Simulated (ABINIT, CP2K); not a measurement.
A CP2K input for a self-consistent single point of Ca2H3Br (P1, 6 atoms in the cell) (DFT LDA (Pade form), GPW, DZVP-MOLOPT-SR-GTH basis, GTH-PADE potentials (GTH_POTENTIALS)):

```
&GLOBAL
  PROJECT ca2h3br
  RUN_TYPE ENERGY_FORCE
  PRINT_LEVEL MEDIUM
&END GLOBAL
&FORCE_EVAL
  METHOD Quickstep
  STRESS_TENSOR ANALYTICAL
  &DFT
    BASIS_SET_FILE_NAME BASIS_MOLOPT
    POTENTIAL_FILE_NAME GTH_POTENTIALS
    &QS
      METHOD GPW
      EPS_DEFAULT 1E-10
    &END QS
    &MGRID
      CUTOFF 500
      REL_CUTOFF 40
      NGRIDS 5
    &END MGRID
    &SCF
      SCF_GUESS ATOMIC
      EPS_SCF 1E-6
      MAX_SCF 100
      ADDED_MOS 6
      &DIAGONALIZATION
        ALGORITHM STANDARD
      &END DIAGONALIZATION
      &MIXING
        METHOD BROYDEN_MIXING
        ALPHA 0.4
        NBUFFER 8
      &END MIXING
      &SMEAR ON
        METHOD FERMI_DIRAC
        ELECTRONIC_TEMPERATURE [K] 116.05
      &END SMEAR
    &END SCF
    &KPOINTS
      SCHEME MONKHORST-PACK 6 6 3
      GAMMA_CENTERED T
    &END KPOINTS
    &XC
      &XC_FUNCTIONAL PADE
      &END XC_FUNCTIONAL
    &END XC
    &PRINT
      &MO
        EIGENVALUES T
        OCCUPATION_NUMBERS T
        NDIGITS 8
        FILENAME mo
        &EACH
          QS_SCF 0
        &END EACH
        ADD_LAST NUMERIC
      &END MO
      &MULLIKEN ON
      &END MULLIKEN
    &END PRINT
  &END DFT
  &SUBSYS
    &CELL
      ABC 3.90294000 3.90293984 6.85353000
      ALPHA_BETA_GAMMA 90.00000000 90.00000000 120.00000139
      PERIODIC XYZ
    &END CELL
    &COORD
      Ca       1.98009611     1.14400665     1.26588811
      Ca       0.01718074     2.26733419     5.58472228
      H        1.91772128     1.10152963     5.83288861
      H       -0.02111100     2.25167106     1.02805006
      H        0.00075522    -0.00317386    -0.01562605
      Br       0.00829375    -0.00127766     3.43790199
    &END COORD
    &KIND Ca
      BASIS_SET DZVP-MOLOPT-SR-GTH-q10
      POTENTIAL GTH-PADE-q10
    &END KIND
    &KIND H
      BASIS_SET DZVP-MOLOPT-SR-GTH-q1
      POTENTIAL GTH-PADE-q1
    &END KIND
    &KIND Br
      BASIS_SET DZVP-MOLOPT-SR-GTH-q7
      POTENTIAL GTH-PADE-q7
    &END KIND
  &END SUBSYS
  &PRINT
    &FORCES ON
    &END FORCES
    &STRESS_TENSOR ON
    &END STRESS_TENSOR
  &END PRINT
&END FORCE_EVAL
```

Question: Write the same calculation as an input for ABINIT.

Answer: One input that does it (others would too):

```
# Ca2H3Br, PseudoDojo nc-sr-04 LDA standard
pp_dirpath "./"
pseudos "Ca.upf, H.upf, Br.upf"
acell 3*1.0 Angstrom
rprim
         3.9029400000    0.0000000000    0.0000000000
        -1.9514700000    3.3800450000    0.0000000000
         0.0000000000    0.0000000000    6.8535300000
natom 6
ntypat 3
znucl 20 1 35
typat 1 1 2 2 2 3
xcart
         1.9800961134    1.1440066507    1.2658881122
         0.0171807419    2.2673341860    5.5847222840
         1.9177212778    1.1015296251    5.8328886053
        -0.0211110025    2.2516710575    1.0280500606
         1.9522252189    3.3768711377    6.8379039516
        -1.9431762525    3.3787673430    3.4379019862
      Angstrom
ecut 37
occopt 3
tsmear 0.01 eV
nband 21
kptopt 1
ngkpt 6 6 3
nshiftk 1
shiftk 0 0 0
nstep 60
tolvrs 1.0e-11
prtwf 0
prtden 0
enunit 1
```

Basis, cutoffs, solver keys and any potentials are the target program's own. This input uses DFT, LDA (PW92), plane waves, norm-conserving pseudopotentials (PseudoDojo nc-sr-04 LDA standard). LDA parametrisations can differ slightly between programs.

The starting cell comes from a database of computed structures (which also holds hypothetical and non-ambient phases and stackings), without a prior relaxation at this level. Its atoms were displaced at random from the sites of space group no. 164.
